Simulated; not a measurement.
Band structure of NbMoC₂ (R-3m, 4 atoms in the cell).

```
CELL_PARAMETERS angstrom
      1.59607     0.92149     5.15919
     -1.59607     0.92149     5.15919
      0.00000    -1.84299     5.15919
ATOMIC_POSITIONS crystal
  Nb 0.00000 0.00000 0.00000
  Mo 0.50000 0.50000 0.50000
  C  0.24834 0.24834 0.24834
  C  0.75166 0.75166 0.75166
```

Method of the run: LDA (PW92), PAW files made with PBE (plane waves).

Settings: basis.ecutwfc = 420 eV; kpoints.mp_grid.grid = 10 10 10; hamiltonian.xc = lda; hamiltonian.pseudopotentials = {kind: paw} (the program's default PAW files); scf.occupations.method = fermi_dirac; scf.occupations.width = 0.1 eV; kpoints.band_path.path = [[0.0, 0.0, 0.0], [0.5, 0.0, 0.0], [0.5, 0.18793488, -0.18793488]]; kpoints.band_path.npoints = 8.

The starting cell comes from a database of computed structures (which also holds hypothetical and non-ambient phases and stackings), without a prior relaxation at this level. Its lattice was rescaled by a random factor within 2.5 % of one. Spin polarisation is off.

Levels in eV from the Fermi level, bands 15 to 22:
| point | 15 | 16 | 17 | 18 | 19 | 20 | 21 | 22 |
|---|---|---|---|---|---|---|---|---|
| Γ | -1.93 | -1.76 | -0.38 | -0.38 | -0.36 | -0.36 | -0.28 | 1.37 |
| L | -4.21 | -3.85 | -0.94 | -0.43 | 0.83 | 1.71 | 2.33 | 3.04 |
| B1 | -4.29 | -4.28 | -0.27 | 0.09 | 0.82 | 1.63 | 2.45 | 2.56 |

Bands cross the Fermi level along this path, so the cell is metallic at this level.

Keys are those of the program.
